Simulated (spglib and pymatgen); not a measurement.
```xyz
40
Lattice="13.3357 0.0000 0.0000 0.0000 15.9706 0.0000 0.0000 0.0000 3.7788" Properties=species:S:1:pos:R:3 pbc="T T T"
Tb     7.3333     4.4622     0.0000
Tb     6.0024    11.5084     0.0000
Tb     0.6655     3.5231     1.8894
Tb    12.6702    12.4475     1.8894
Tb    10.0938     1.5699     0.0000
Tb     3.2419    14.4007     0.0000
Tb     3.4259     6.4154     1.8894
Tb     9.9097     9.5552     1.8894
Tb     4.2501     2.3573     0.0000
Tb     9.0856    13.6133     0.0000
Tb    10.9179     5.6280     1.8894
Tb     2.4178    10.3425     1.8894
Cr     0.0000     7.9853     0.0000
Cr     6.6678     0.0000     1.8894
Cr     0.0000     0.0000     0.0000
Cr     6.6678     7.9853     1.8894
S      1.6016     1.7184     0.0000
S     11.7341    14.2521     0.0000
S      8.2695     6.2669     1.8894
S      5.0662     9.7037     1.8894
S      2.5164     4.6267     0.0000
S     10.8192    11.3439     0.0000
S      9.1843     3.3586     1.8894
S      4.1514    12.6120     1.8894
S      2.3978     8.3047     0.0000
S     10.9379     7.6659     0.0000
S      9.0656    15.6512     1.8894
S      4.2701     0.3194     1.8894
S      6.9586     1.5555     0.0000
S      6.3771    14.4150     0.0000
S      0.2907     6.4298     1.8894
S     13.0450     9.5408     1.8894
S      1.3749    12.0258     0.0000
S     11.9608     3.9447     0.0000
S      8.0427    11.9300     1.8894
S      5.2929     4.0406     1.8894
S      5.5690     6.7923     0.0000
S      7.7667     9.1783     0.0000
S     12.2368     1.1930     1.8894
S      1.0989    14.7776     1.8894
```

Problem. Determine the space group and list the independent atoms.

Solution. Orthorhombic, point group mmm, Pearson symbol oP40; the primitive cell holds 40 atoms. Sites, in one of the equivalent choices of origin:

Space group Pnnm (No. 58); a = 13.336 Å, b = 15.971 Å, c = 3.779 Å, α = 90.00°, β = 90.00°, γ = 90.00°

```
atom  site  symmetry       x       y       z
----  ----  --------  ------  ------  ------
Tb      4g       ..m  0.0499  0.2206  0.5000
Tb      4g       ..m  0.7569  0.0983  0.0000
Tb      4g       ..m  0.3187  0.1476  0.0000
Cr      2c     ..2/m  0.0000  0.5000  0.0000
Cr      2a     ..2/m  0.0000  0.0000  0.0000
S       4g       ..m  0.1201  0.1076  0.0000
S       4g       ..m  0.1887  0.2897  0.0000
S       4g       ..m  0.1798  0.5200  0.0000
S       4g       ..m  0.5218  0.0974  0.0000
S       4g       ..m  0.1031  0.7530  0.0000
S       4g       ..m  0.4176  0.4253  0.0000
```

The structure is the DFT-relaxed one (GGA, GGA+U or r2SCAN) of Materials Project entry mp-1208516. (spglib and pymatgen; tolerance 0.01 Å.)
